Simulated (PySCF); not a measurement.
SMILES CC(C)(C)CC(=O)O (C6H12O2), GFN2-xTB optimised geometry.

```
20

C      1.24     0.67    -1.12
C      0.73    -0.24     0.00
C      1.25     0.24     1.35
C      1.20    -1.68    -0.25
C     -0.82    -0.24     0.00
C     -1.39     1.15     0.00
O     -1.36     1.94     0.91
O     -1.97     1.45    -1.17
H      2.32     0.58    -1.21
H      0.79     0.40    -2.07
H      1.01     1.71    -0.90
H      0.98    -0.46     2.14
H      2.33     0.33     1.33
H      0.82     1.21     1.60
H      0.80    -2.35     0.50
H      0.89    -2.02    -1.23
H      2.29    -1.72    -0.21
H     -1.17    -0.76     0.89
H     -1.19    -0.76    -0.89
H     -2.32     2.35    -1.16
```

Density from PBE/def2-SVP run with PySCF 2.14.0 at that geometry.

Minimum of the electron density along straight lines between bonded atoms, close to the bond critical point (lines longer than 1.1 times the sum of covalent radii, or with two minima, are not listed):

```tsv
bond	length / Å	ρ at the minimum / e bohr⁻³	∇²ρ there / e bohr⁻⁵	position (fraction from the first atom)
C1–C2	1.530	0.241	-0.52	0.50
C2–C3	1.528	0.242	-0.53	0.50
C2–C4	1.530	0.241	-0.52	0.50
C2–C5	1.547	0.231	-0.48	0.49
C5–C6	1.504	0.257	-0.60	0.48
C6–O7	1.202	0.418	0.33	0.33
C6–O8	1.342	0.301	-0.36	0.34
C1–H9	1.088	0.274	-0.99	0.63
C1–H10	1.088	0.274	-0.99	0.63
C1–H11	1.088	0.274	-0.99	0.63
C3–H12	1.088	0.274	-0.98	0.62
C3–H13	1.088	0.274	-0.98	0.62
C3–H14	1.087	0.277	-1.03	0.64
C4–H15	1.088	0.274	-0.98	0.63
C4–H16	1.088	0.274	-0.98	0.63
C4–H17	1.087	0.274	-0.99	0.63
C5–H18	1.091	0.273	-0.98	0.63
C5–H19	1.090	0.276	-1.00	0.63
O8–H20	0.970	0.347	-2.21	0.81
```
